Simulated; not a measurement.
A set of related cells and their volume per atom.

Cell A: PNO (I2₁2₁2₁), 6 atoms in the cell; this is a cell whose start was taken from, or built on, an entry of a structure database, and that this text hasn't matched to a measured one, k-point mesh 10×10×10 on the run's own vectors.
```
CELL_PARAMETERS angstrom
      4.53970     0.00000     0.00000
      0.00000     4.85269     0.00000
     -2.26985    -2.42634     3.53616
ATOMIC_POSITIONS crystal
  P  0.13925 0.88925 0.27850
  P  0.36075 0.61075 0.72150
  N  0.11163 0.25000 0.50000
  N  0.38837 0.75000 0.50000
  O  0.25000 0.87170 0.00000
  O  0.75000 0.62830 0.00000
```

Cell B: PNO (P3₂), 9 atoms in the cell; this is a cell whose start was taken from, or built on, an entry of a structure database, and that this text hasn't matched to a measured one, k-point mesh 12×12×6 on the run's own vectors.
```yaml
crystal:
  lattice:
    - [4.78352, 0.00000, 0.00000]
    - [-2.39176, 4.14265, 0.00000]
    - [0.00000, 0.00000, 5.29112]
  atoms:
    - { symbol: P, position: [0.98590, 0.46160, 0.32797] }
    - { symbol: P, position: [0.53840, 0.52430, 0.99463] }
    - { symbol: P, position: [0.47570, 0.01410, 0.66130] }
    - { symbol: N, position: [0.38754, 0.26133, 0.78147] }
    - { symbol: N, position: [0.73867, 0.12621, 0.44813] }
    - { symbol: N, position: [0.87379, 0.61246, 0.11480] }
    - { symbol: O, position: [0.14478, 0.71969, 0.55724] }
    - { symbol: O, position: [0.28031, 0.42509, 0.22390] }
    - { symbol: O, position: [0.57491, 0.85522, 0.89057] }
```

Computed with an electronic-structure code (plane waves, PAW), the program's default PAW set. Each column's cells are at rest at that level. No structure search was made; lower ones may exist. The meshes named are those of the closing points.

Values (Å³):

```csv
cell,PBE,r2SCAN (own geometry)
A,12.98,12.42
B,11.65,11.18
```

With PBE the value of A exceeds that of B by 1.33 Å³. With r2SCAN (own geometry) the value of A exceeds that of B by 1.24 Å³.

The program is an electronic-structure code.
